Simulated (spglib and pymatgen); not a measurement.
Space group R-3m, hexagonal axes (No. 166); a = 4.929 Å, b = 4.929 Å, c = 10.765 Å, α = 90.00°, β = 90.00°, γ = 120.00°

```csv
atom,site,symmetry,x,y,z
Mg,6c,3m,0.0000,0.0000,0.3743
Ni,9d,.2/m,0.5000,0.5000,0.5000
P,3a,-3m,0.0000,0.0000,0.0000
```

Task: Compute the powder pattern for Ag Kα radiation (λ = 0.560885 Å).

Result: Simulated powder pattern, Ag Kα, λ = 0.560885 Å (kinematic, ideal powder, no thermal factors, no anomalous dispersion; the 30 strongest lines at most, above 1 %, up to 2θ = 30°):

```
2θ (°)  d (Å)  I/Imax (%)                    hkl
------  -----  ----------  ---------------------
8.11    3.968          45             (1 0 -1 1)
8.97    3.588          51                 (0003)
9.62    3.345         9.2             (0 1 -1 2)
14.15   2.277          22             (1 0 -1 4)
15.40   2.094          94             (0 2 -2 1)
15.87   2.032          74             (1 1 -2 3)
16.25   1.984         100             (2 0 -2 2)
16.78   1.922          31             (0 1 -1 5)
17.99   1.794          25                 (0006)
19.31   1.672          36             (0 2 -2 4)
20.25   1.596         7.0             (2 1 -3 1)
20.91   1.545         2.3             (1 2 -3 2)
21.32   1.516          14             (2 0 -2 5)
22.30   1.450         1.6             (1 1 -2 6)
22.35   1.447         2.5             (1 0 -1 7)
23.39   1.384         9.4             (2 1 -3 4)
24.48   1.323          19  (3 0 -3 3)+(0 3 -3 3)
25.09   1.291          17             (1 2 -3 5)
25.98   1.248          18             (0 2 -2 7)
26.31   1.232          33             (2 2 -4 0)
27.12   1.196         4.9                 (0009)
27.57   1.177         2.6             (1 3 -4 1)
27.85   1.165          11             (2 2 -4 3)
28.53   1.138          24             (2 0 -2 8)
29.18   1.113         2.1             (2 1 -3 7)
30.00   1.084         3.6             (1 3 -4 4)
```

The structure is the DFT-relaxed one (GGA, GGA+U or r2SCAN) of Materials Project entry mp-8969. By spglib and pymatgen, symprec 0.01 Å.
